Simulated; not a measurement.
## Photoemission of the MXene Hf3N2 with O ends

What would XPS and angle-resolved spectra of the MXene Hf3N2 with O ends look like?

Calculated with an electronic-structure code; DFT, r2SCAN, plane-wave PAW, default files, scalar-relativistic, in the first sound run; inputs show where later runs differ.

**1. The starting structure**

The cell holds 7 atoms: 2 O, 3 Hf and 2 N. Cell: a = 3.250 Å, b = 3.250 Å, c = 21.700 Å, α = 90.0°, β = 90.0°, γ = 120.0°. It derives from Hf3N2. How the cell was made: MXene sheet; termination: O; lattice typed at the start. Regions: L1, 1 atom (1 O); L2, 1 atom (1 Hf); L3, 1 atom (1 N); in, 2 atoms (1 Hf and 1 N); rest, 2 atoms (1 Hf and 1 O). Vacuum lies along c.

**2. Relaxation**

The cut or typed positions aren't at rest, and spectra shift with geometry, so the relaxation comes first.

Input file input.yaml:

```yaml
crystal:
  lattice:
    - [3.25, 0.0, 0.0]
    - [-1.625, 2.8145825623, 0.0]
    - [0.0, 0.0, 21.7]
  atoms:
    - { symbol: O, position: [0.666666667, 0.333333333, 0.65437788] }
    - { symbol: Hf, position: [0.333333333, 0.666666667, 0.610599078] }
    - { symbol: "N", position: [0.0, 0.0, 0.555299539] }
    - { symbol: Hf, position: [0.666666667, 0.333333333, 0.5] }
    - { symbol: "N", position: [0.333333333, 0.666666667, 0.444700461] }
    - { symbol: Hf, position: [0.0, 0.0, 0.389400922] }
    - { symbol: O, position: [0.666666667, 0.333333333, 0.34562212] }
kpoints:
  mp_grid: { grid: [12, 12, 1] }
scf:
  occupations: { method: fermi_dirac, width: 0.05 }
  n_extra_bands: 8
hamiltonian:
  xc: r2scan
  pseudopotentials: { kind: paw }
output:
  forces: true
  write_potential: true
  volumetric_format: []
relax:
  f_tol: 0.03
  max_steps: 45
  cell: { fix: [c, alpha, beta] }
```

On the command line:

```console
> dft run input.yaml --threads 8 --pin off --max-ram 12288MiB --backend cpu --events-out ev --progress --plain --runs-dir out
```

Numbers of over 12 decimals in the logs are rounded to 6 here.

Output:

```text
scf.n_extra_bands = 8 over 50 filled bands (N_el = 100.0): the run solves 58 bands
Engine: dft, aarch64-unknown-linux-gnu
Pseudopotentials: kind: paw
Pseudopotential: O, paw, valence charge 6, recommended cutoff 500 eV (meta_gga), O.paw
Pseudopotential: Hf, paw, valence charge 26, recommended cutoff 500 eV (meta_gga), Hf.paw
Pseudopotential: N, paw, valence charge 5, recommended cutoff 500 eV (meta_gga), N.paw
Functional definition: r2SCAN
  parameter k0 = 0.174
  parameter k1 = 0.065
  parameter a1 = 4.9479
  exchange = r2scan_x(k0 = k0, k1 = k1, a1 = a1)
  correlation = r2scan_c
Crystal: 7 atoms, lattice volume = 198.498 Å³
Basis set: ecut = 500 eV, 4969 PW (Γ), exchange–correlation on 96×96×640 points (64 copies of the dense FFT grid, shifted against one another)
Bands: 58, of which v1, the nominal top of the filled ones, is band 50 counted from 1 (49 counted from 0)
Symmetry: 12 space group operations
Space group: P-3m1 (ITA 164), of the structure as read, at distance tolerance 5.8e-5 Å
k-points: 19 of 144
Non-local potential: O, projectors of the file, l = 0: 2, l = 1: 2, l = 2: 1
Non-local potential: Hf, projectors of the file, l = 0: 3, l = 1: 2, l = 2: 2, l = 3: 3
Non-local potential: N, projectors of the file, l = 0: 2, l = 1: 2, l = 2: 1
PAW form: soft (Blöchl's): semilocal exchange-correlation on the pseudo side does not see the compensation charge
PAW frozen core: O, regenerated for the run's functional (the file was generated under x = pbe(κ = 0.804, μ = 0.219515), c = pbe(β = 0.066725))
PAW frozen core: Hf, regenerated for the run's functional (the file was generated under x = pbe(κ = 0.804, μ = 0.219515), c = pbe(β = 0.066725))
PAW frozen core: N, regenerated for the run's functional (the file was generated under x = pbe(κ = 0.804, μ = 0.219515), c = pbe(β = 0.066725))
PAW one-centre angular grid: O, 302 points (default); XC on 160 Gauss nodes
PAW one-centre angular grid: Hf, 974 points (default); XC on 160 Gauss nodes
PAW one-centre angular grid: N, 302 points (default); XC on 160 Gauss nodes
Initial density: superposition of atomic densities (neutral atoms: chi_scale 0, normalization atom), corrected by the library's trained network
Initial wavefunctions: pseudopotential atomic-orbital guess
Functional: x = r2scan, c = r2scan; τ floored in thin density (d = 2e-4 eV/Å³)
SCF iter   1: F=—  HF=-49117.802364 eV  |F-HF|=—  |Δ(HF+E_count)|=         —  Δρ=8.14e-3  dr2=1.71e-1  dr2_τ=4.94e-1  ethr=1.77e-3  ⟨swp⟩=7.5  Hψ=4673  notcnv=0  defer=21
preconditioner: auto → LDOS  [metal: Δε(μ)=0.145 eV  Ē_g=18.475 eV  σ=0.050 eV  W_gap=0.46  n_scr=58 (ndim 8)  ℏωp=25.6 eV  f_vac=0.595  D(μ)=1.45/eV (n_scr^D=6)  β→1.0]
SCF iter   2: F=—  HF=-49118.072473 eV  |F-HF|=—  |Δ(HF+E_count)|=   2.70e-1  Δρ=7.13e-3  dr2=7.15e-2  dr2_τ=1.43e-2  ethr=1.71e-4  ⟨swp⟩=5.1  Hψ=3143  notcnv=0  defer=36
SCF iter   3: F=—  HF=-49117.966025 eV  |F-HF|=—  |Δ(HF+E_count)|=   1.06e-1  Δρ=1.94e-3  dr2=4.66e-3  dr2_τ=1.68e-3  ethr=7.15e-5  ⟨swp⟩=3.1  Hψ=2614  notcnv=0  defer=36
SCF iter   4: F=—  HF=-49117.961531 eV  |F-HF|=—  |Δ(HF+E_count)|=   4.49e-3  Δρ=9.32e-4  dr2=1.47e-3  dr2_τ=1.96e-4  ethr=4.66e-6  ⟨swp⟩=3.0  Hψ=2574  notcnv=0  defer=36
SCF iter   5: F=—  HF=-49117.961273 eV  |F-HF|=—  |Δ(HF+E_count)|=   2.58e-4  Δρ=1.45e-4  dr2=2.91e-5  dr2_τ=9.37e-6  ethr=1.47e-6  ⟨swp⟩=2.4  Hψ=1852  notcnv=0  defer=36
SCF iter   6: F=—  HF=-49117.961369 eV  |F-HF|=—  |Δ(HF+E_count)|=   9.61e-5  Δρ=4.42e-5  dr2=2.25e-6  dr2_τ=2.10e-7  ethr=2.91e-8  ⟨swp⟩=3.2  Hψ=2679  notcnv=0  defer=36
SCF iter   7: F=—  HF=-49117.961374 eV  |F-HF|=—  |Δ(HF+E_count)|=   5.03e-6  Δρ=2.42e-5  dr2=1.26e-6  dr2_τ=1.08e-7  ethr=2.25e-9  ⟨swp⟩=2.4  Hψ=2089  notcnv=0  defer=36
SCF iter   8: F=—  HF=-49117.961374 eV  |F-HF|=—  |Δ(HF+E_count)|=   4.72e-7  Δρ=9.12e-6  dr2=1.62e-7  dr2_τ=1.14e-8  ethr=1.26e-9  ⟨swp⟩=2.6  Hψ=2001  notcnv=0  defer=36
SCF iter   9: F=-49117.961375 eV  HF=-49117.961375 eV  |F-HF|=9.60e-9  |Δ(HF+E_count)|=   2.15e-7  Δρ=2.77e-6  dr2=1.42e-8  dr2_τ=6.07e-10  ethr=1.00e-10  ⟨swp⟩=11.9  Hψ=10358  notcnv=0
SCF 1 converged in 9 iterations: F = -49117.961375 eV  dr2 = 1.42e-8
  Residual-converged pass: ⟨swp⟩=1.1  Hψ=1179  notcnv=0  max |occ|·‖R‖ = 7.0e-9 eV (tolerance 1.0e-8 eV)  dr2=1.42e-8  dr2_τ=6.07e-10  dr2_onsite=1.40e-8  max |Δocc| = 1.2e-11
  greatest PAW one-centre occupation: 0.998 electrons in one spin orbital (limit 2), on the Hf atom at site 5 (counted from 0), in its partial waves of l = 3
relax step   1: F+E_penalty+E_count = -49117.96137471 eV  Δ(F+E_penalty+E_count) = +0.000e0 eV  max|allowed force component| = 1.864e0 eV/Å  Δτ_max = 0.0000 Å  P = +3.945 GPa  Ω = 198.498 Å³  fix = [c, alpha, beta]  reactions: c +9.430 GPa  (9 SCF iters, dr2 threshold 1.00e-7 eV, accepted)
Crystal: 7 atoms, lattice volume = 197.267 Å³
Initial density: handed on by an earlier stage of this run
Initial wavefunctions: those handed on with the density
iter 1 solved again at ethr=4.76e-4 eV; its pass at ethr=3.10e-3 eV (dr2=4.76e-1 eV) is discarded
SCF iter   1: F=—  HF=-49117.835738 eV  |F-HF|=—  |Δ(HF+E_count)|=         —  Δρ=1.61e-2  dr2=4.79e-1  dr2_τ=8.90e0  ethr=4.76e-4  ⟨swp⟩=2.4  Hψ=6219  notcnv=0
preconditioner: auto → LDOS  [metal: Δε(μ)=0.043 eV  Ē_g=18.182 eV  σ=0.050 eV  W_gap=0.21  n_scr=58 (ndim 8)  ℏωp=25.6 eV  f_vac=0.574  D(μ)=1.55/eV (n_scr^D=8)  β→1.0]
SCF iter   2: F=—  HF=-49118.470379 eV  |F-HF|=—  |Δ(HF+E_count)|=   6.35e-1  Δρ=6.99e-3  dr2=1.25e-1  dr2_τ=9.04e-3  ethr=4.76e-4  ⟨swp⟩=4.5  Hψ=2447  notcnv=0
SCF iter   3: F=—  HF=-49118.436676 eV  |F-HF|=—  |Δ(HF+E_count)|=   3.37e-2  Δρ=2.09e-3  dr2=1.01e-2  dr2_τ=1.18e-3  ethr=1.25e-4  ⟨swp⟩=4.1  Hψ=2514  notcnv=0  defer=24
SCF iter   4: F=—  HF=-49118.437130 eV  |F-HF|=—  |Δ(HF+E_count)|=   4.55e-4  Δρ=5.58e-4  dr2=6.74e-4  dr2_τ=1.01e-4  ethr=1.01e-5  ⟨swp⟩=2.6  Hψ=2165  notcnv=0  defer=24
SCF iter   5: F=—  HF=-49118.437116 eV  |F-HF|=—  |Δ(HF+E_count)|=   1.39e-5  Δρ=1.94e-4  dr2=5.25e-5  dr2_τ=1.23e-5  ethr=6.74e-7  ⟨swp⟩=3.3  Hψ=2447  notcnv=0  defer=24
SCF iter   6: F=—  HF=-49118.437129 eV  |F-HF|=—  |Δ(HF+E_count)|=   1.21e-5  Δρ=9.41e-5  dr2=2.33e-5  dr2_τ=1.72e-6  ethr=5.25e-8  ⟨swp⟩=3.0  Hψ=2167  notcnv=0  defer=24
SCF iter   7: F=—  HF=-49118.437135 eV  |F-HF|=—  |Δ(HF+E_count)|=   6.50e-6  Δρ=3.84e-5  dr2=3.48e-6  dr2_τ=8.83e-8  ethr=2.33e-8  ⟨swp⟩=2.1  Hψ=1960  notcnv=0  defer=24
SCF iter   8: F=-49118.437139 eV  HF=-49118.437139 eV  |F-HF|=1.80e-7  |Δ(HF+E_count)|=   3.68e-6  Δρ=1.12e-5  dr2=1.99e-7  dr2_τ=1.02e-8  ethr=7.00e-10  ⟨swp⟩=12.4  Hψ=11645  notcnv=0
[...]
SCF iter   5: F=—  HF=-49118.468931 eV  |F-HF|=—  |Δ(HF+E_count)|=   4.82e-5  Δρ=1.14e-4  dr2=2.38e-5  dr2_τ=4.95e-6  ethr=2.49e-7  ⟨swp⟩=2.0  Hψ=1842  notcnv=0  defer=24
SCF iter   6: F=—  HF=-49118.468928 eV  |F-HF|=—  |Δ(HF+E_count)|=   3.41e-6  Δρ=3.09e-5  dr2=5.94e-6  dr2_τ=1.44e-7  ethr=2.38e-8  ⟨swp⟩=3.2  Hψ=2539  notcnv=0  defer=24
SCF iter   7: F=-49118.468928 eV  HF=-49118.468928 eV  |F-HF|=2.75e-7  |Δ(HF+E_count)|=   4.43e-7  Δρ=1.38e-5  dr2=6.93e-7  dr2_τ=3.33e-8  ethr=7.00e-10  ⟨swp⟩=10.1  Hψ=10680  notcnv=0
SCF 3 converged in 7 iterations: F = -49118.468928 eV  dr2 = 6.93e-7
relax step   3: F+E_penalty+E_count = -49118.46892804 eV  Δ(F+E_penalty+E_count) = -3.179e-2 eV  max|allowed force component| = 4.791e-1 eV/Å  Δτ_max = 0.1037 Å  P = +0.193 GPa  Ω = 192.563 Å³  energy of the carried Pulay correction = +9.453e-4 eV  fix = [c, alpha, beta]  reactions: c -0.626 GPa  (7 SCF iters, dr2 threshold 7.00e-7 eV, accepted)
[...]
relax step   4: F+E_penalty+E_count = -49118.48550599 eV  Δ(F+E_penalty+E_count) = -1.658e-2 eV  max|allowed force component| = 3.042e-1 eV/Å  Δτ_max = 0.0282 Å  P = -0.048 GPa  Ω = 194.141 Å³  energy of the carried Pulay correction = +6.912e-4 eV  fix = [c, alpha, beta]  reactions: c -0.101 GPa  (6 SCF iters, dr2 threshold 7.00e-7 eV, accepted)
[...]
relax step   5: F+E_penalty+E_count = -49118.49164329 eV  Δ(F+E_penalty+E_count) = -6.137e-3 eV  max|allowed force component| = 1.628e-2 eV/Å  Δτ_max = 0.0202 Å  P = -0.015 GPa  Ω = 194.099 Å³  energy of the carried Pulay correction = +6.979e-4 eV  fix = [c, alpha, beta]  reactions: c +0.041 GPa  (6 SCF iters, dr2 threshold 7.00e-7 eV, accepted)
Initial wavefunctions: pseudopotential atomic-orbital guess (no wavefunctions were taken with the density)
iter 1 solved again at ethr=4.43e-7 eV; its pass at ethr=3.10e-3 eV (dr2=4.43e-4 eV) is discarded
SCF iter   1: F=—  HF=-49118.490874 eV  |F-HF|=—  |Δ(HF+E_count)|=         —  Δρ=3.83e-5  dr2=3.81e-7  dr2_τ=1.11e-6  ethr=4.43e-7  ⟨swp⟩=4.0  Hψ=8392  notcnv=0
eigensolver tolerance schedule: the retry pair's looser diagonalisation over-reported the residual by 1163.76 of it (diagonalisation noise at 0.20 of the residual, at the tolerance the schedule requests for it); recorded, not acted on — ethr = c·dr2/N_el stays at c = 1.0e-1
preconditioner: auto → LDOS  [metal: Δε(μ)=0.030 eV  Ē_g=18.255 eV  σ=0.050 eV  W_gap=0.15  n_scr=58 (ndim 8)  ℏωp=25.8 eV  f_vac=0.574  D(μ)=1.56/eV (n_scr^D=8)  β→1.0]
SCF iter   2: F=—  HF=-49118.490932 eV  |F-HF|=—  |Δ(HF+E_count)|=   5.74e-5  Δρ=7.08e-6  dr2=7.71e-8  dr2_τ=2.11e-8  ethr=3.81e-10  ⟨swp⟩=3.7  Hψ=3081  notcnv=0
SCF iter   3: F=—  HF=-49118.490932 eV  |F-HF|=—  |Δ(HF+E_count)|=   2.96e-8  Δρ=3.97e-6  dr2=2.54e-8  dr2_τ=4.99e-9  ethr=7.71e-11  ⟨swp⟩=2.6  Hψ=2075  notcnv=0
SCF iter   4: F=—  HF=-49118.490932 eV  |F-HF|=—  |Δ(HF+E_count)|=   2.65e-8  Δρ=1.53e-6  dr2=4.18e-9  dr2_τ=1.80e-10  ethr=2.54e-11  ⟨swp⟩=2.6  Hψ=2089  notcnv=0
SCF iter   5: F=—  HF=-49118.490932 eV  |F-HF|=—  |Δ(HF+E_count)|=   3.69e-9  Δρ=7.06e-7  dr2=1.02e-9  dr2_τ=7.37e-11  ethr=4.18e-12  ⟨swp⟩=3.1  Hψ=2272  notcnv=0
SCF iter   6: F=—  HF=-49118.490932 eV  |F-HF|=—  |Δ(HF+E_count)|=  7.13e-10  Δρ=4.67e-7  dr2=3.22e-10  dr2_τ=5.01e-11  ethr=1.02e-12  ⟨swp⟩=2.5  Hψ=2120  notcnv=0
SCF iter   7: F=-49118.490932 eV  HF=-49118.490932 eV  |F-HF|=1.46e-11  |Δ(HF+E_count)|=  4.00e-10  Δρ=5.22e-8  dr2=3.33e-12  dr2_τ=4.78e-13  ethr=1.00e-12  ⟨swp⟩=7.8  Hψ=7607  notcnv=0
SCF 6 converged in 7 iterations: F = -49118.490932 eV  dr2 = 3.33e-12
relax step   6: F+E_penalty+E_count = -49118.49093181 eV  Δ(F+E_penalty+E_count) = +7.115e-4 eV  max|allowed force component| = 1.612e-2 eV/Å  Δτ_max = 0.0000 Å  P = -0.013 GPa  Ω = 194.099 Å³  fix = [c, alpha, beta]  reactions: c +0.042 GPa  stress off target by 4.08e-2 GPa on what of the cell is left free  SCF on the basis re-selected at this cell (its energy is not comparable with the rows above)  (7 SCF iters)
basis re-selected at this cell: Δ(F+E_penalty+E_count) = +7.115e-4 eV, ΔP = +0.001 GPa vs the last step (what re-selecting the basis moved, of the pressure what is left beyond the Pulay correction that the steps carried, after the strain that the cell walked since its last selection, with what the two solves' SCF thresholds leave and, on support functions, any second-order correction that the steps lacked; it is no m [...]
WARN: The output density's exchange-correlation potential varies sharply where the density is thin. Do not read a vacuum level from v_tot or v_xc, or from such a field of the output density. On a cell that repeats whose density bears no net charge and no dipole along the vacuum's axis use v_es (v_loc + v_h of the components); under efield.dipole_correction with no amplitude use v_es + v_field, which holds any externa [...]
SCF converged after 7 iterations
Free energy (F): -49118.490932 eV
Harris-Foulkes:  -49118.490932 eV  (|F-HF|=1.46e-11)
Internal energy: -49118.479034 eV  (E = F + TS)
E sigma→0 (E₀):  -49118.484983 eV
Entropy (-TS):   -0.011898 eV (-1.700 meV/atom)
Fermi energy:    6.347965 eV
--- Per-component energies (eV) ---
  E_band       = -1216.863887
  E_kinetic    = 1889.295463
  E_local      = -158853.379246  (includes V_loc(G=0)·N_el)
  E_nonlocal   = -3558.851568
  E_hartree    = 78175.322049
  E_xc         = -1119.458195
  E_vxc        = -1264.937417  (∫ρ·V_xc dr)
  E_paw        = -21433.391386  (= ΣΔE_a)
  E_vpaw       = 4153.595297  (= ΣTr[D̂ρ^β])
  E_aug_tail   = 0.002028  (compensation charges beyond the density's cutoff)
  E_vtau       = 66.767474  (kinetic-family band-sum trace: ∫τ·v_τ [+ j·A + Jᵃ·Aᵃ] dr)
  E_ewald      = 55781.140266
  E_core_change = 0.841555  (= ΣΔE_core)
  E_smearing   = -0.011898  (= −TS)
  E_closure    = 0.000000  (closes the sum)
  Σ components = -49118.490932   (vs F -49118.490932, Δ=0.00e0)
--- Forces (eV/Å), atoms counted from 1 ---
  atom   1  O      0.00000000    -0.00000000    -0.00817019
  atom   2  Hf     0.00000000    -0.00000000     0.01611500
  atom   3  N     -0.00000000    -0.00000000     0.00898014
  atom   4  Hf     0.00000000     0.00000000     0.00000000
  atom   5  N      0.00000000     0.00000000    -0.00898014
  atom   6  Hf     0.00000000     0.00000000    -0.01611500
  atom   7  O      0.00000000     0.00000000     0.00817019
  max |Σ_I F_I| component: 2.31e-18 eV/Å
--- Stress (GPa, compression-positive) ---
       -0.040808       0.000000       0.000000
       -0.000000      -0.040808       0.000000
        0.000000      -0.000000       0.041914
  P = ⅓ Tr σ = -0.0132 GPa (-0.132 kbar)
--- Band table (eV; the first three rows and the last of 19) ---
  k-point 0: bands = [... 46 lower, 2.3660, 2.6953, 2.6953, 6.3603, 6.5798, 6.5798, 7.8399, 7.8399, ... 4 higher]
  k-point 1: bands = [... 46 lower, 2.2074, 2.4922, 2.5127, 6.1637, 6.6938, 6.8110, 7.7286, 7.9763, ... 4 higher]
  k-point 2: bands = [... 46 lower, 1.6266, 2.1477, 2.3691, 5.5857, 7.0941, 7.3402, 7.4709, 8.4531, ... 4 higher]
  k-point 18: bands = [... 46 lower, 0.9693, 1.1177, 1.3044, 7.1212, 7.1212, 8.1599, 8.5103, 8.5103, ... 4 higher]
--- Relaxed structure (5 steps of the walk, 5 accepted, 1 SCFs on fresh bases) ---
  F+E_penalty+E_count = -49118.49093181 eV   max|allowed force component| = 1.612e-2 eV/Å   (the final SCF, on the basis selected at the relaxed cell)
  cell:  # Å, volume = 194.0988 Å³
    - [3.213781, 0, 0]
    - [-1.606890, 2.783216, 0]
    - [0, 0, 21.7]
  atoms:
    - { symbol: O, position: [0.666667, 0.333333, 0.665378] }
    - { symbol: Hf, position: [0.333333, 0.666667, 0.620968] }
    - { symbol: N, position: [1.3198501236836635e-17, -2.6848387458176902e-17, 0.563111] }
    - { symbol: Hf, position: [0.666667, 0.333333, 0.500000] }
    - { symbol: N, position: [0.333333, 0.666667, 0.436889] }
    - { symbol: Hf, position: [1.060479490738583e-17, -3.203580011707851e-17, 0.379032] }
    - { symbol: O, position: [0.666667, 0.333333, 0.334622] }
```

Run time: 45 s. Hardware: 8 threads of Arm Neoverse N1, shared host; peak memory 1.4 GiB.

Step by step:

```csv
step,energy less that of the first step (eV),largest force component (eV/Å),pressure (GPa),volume (Å³)
1,0.0000,1.8643,3.95,198.50
2,-0.4758,0.5922,-0.02,197.27
3,-0.5076,0.4791,0.19,192.56
4,-0.5241,0.3042,-0.05,194.14
5,-0.5303,0.0163,-0.01,194.10
6*,-0.5296,0.0161,-0.01,194.10
```

Relaxation steps marked * repeat the geometry before them on a plane-wave basis chosen anew for their cell, so energy and pressure can jump there.

The run keeps the 12 symmetry operations that it works with, so distortions that break them were not tested.

```csv
cell as run,before,after,change
a (Å),3.250,3.214,-1.1 %
b (Å),3.250,3.214,-1.1 %
```

The atoms that moved most (Å, along periodic axes as changes of fractional coordinates times the final cell, across vacuum about the mean position):

```csv
atom,dx,dy,dz,length
O1,0.000,0.000,0.239,0.239
O7,0.000,0.000,-0.239,0.239
Hf6,0.000,0.000,-0.225,0.225
Hf2,0.000,0.000,0.225,0.225
N5,0.000,0.000,-0.170,0.170
N3,0.000,0.000,0.170,0.170
```

Numbers from this step:

```
free energy               : -49118.4909 eV
energy at zero smearing   : -49118.4850 eV
smearing term TS          : 0.01190 eV
Fermi energy              : 6.348 eV
symmetry operations       : 12
pressure                  : -0.01323 GPa
work function, upper face : 4.240 eV
work function, lower face : 4.240 eV
```

The relaxation ends with a largest force component of 0.016 eV/Å.

[end of part 1 of 4]

[Logs are printed without paths, hosts, clocks, repeated set-up lines and the standing remarks that a program may print on its own settings, such as how far it seeks lower states.]

[Hosts, paths, dates, database ids (printed as entryN), source tags and the programs' standing remarks are cut or masked in the printed files.]

[Maps of the electrostatic potential energy from the program leave out the sawtooth potential of an applied field or a dipole correction, so their vacuum need not be flat; work functions include it.]
